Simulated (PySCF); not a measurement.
Gas-phase reaction: 6 CH₂Cl + C₂H₂ (acetylene) → 2 CH₃CCl₃ + C₄H₈ (cyclic)

Energies from PySCF, thermal terms from the rigid-rotor harmonic-oscillator model, ideal gas at 1 bar. † marks an energy on the PBE0/def2-TZVP geometry and frequencies; other levels use their own. CCSD(T) freezes the core. Open shells (unrestricted): CH₂Cl (multiplicity 2); the rest are closed-shell singlets. CH₂Cl: computed as isolated molecules; such fragments, hydroxides, amides, oligomers or adducts are transient or little studied in the gas. CCSD(T) isn't extrapolated to the basis-set limit. The harmonic model lacks anharmonicity and excited electronic states, which grow with temperature; levels with a mode under 35 cm⁻¹ are left out. Internal rotation in CH₃CCl₃ is treated as a harmonic vibration of one conformer, which makes the entropy rough.

```json
[
 {"level": "BLYP/def2-TZVP†", "ΔE electronic, kJ": "-1059", "ΔH°(298 K), kJ": "-979", "ΔS°(298 K), J/K": "-777", "ΔG°(1800 K), kJ": "430"},
 {"level": "CCSD(T)/def2-SVP†", "ΔE electronic, kJ": "-1284", "ΔH°(298 K), kJ": "-1204", "ΔS°(298 K), J/K": "-777", "ΔG°(1800 K), kJ": "205"},
 {"level": "PBE/def2-SVP", "ΔE electronic, kJ": "-1297", "ΔH°(298 K), kJ": "-1221", "ΔS°(298 K), J/K": "-785", "ΔG°(1800 K), kJ": "197"},
 {"level": "PBE0/def2-TZVP", "ΔE electronic, kJ": "-1218", "ΔH°(298 K), kJ": "-1138", "ΔS°(298 K), J/K": "-777", "ΔG°(1800 K), kJ": "271"},
 {"level": "LDA/def2-TZVP†", "ΔE electronic, kJ": "-1495", "ΔH°(298 K), kJ": "-1415", "ΔS°(298 K), J/K": "-777", "ΔG°(1800 K), kJ": "-6"}
]
```
ΔH° is lowest at LDA/def2-TZVP† and highest at BLYP/def2-TZVP†. No reference value is set beside these.
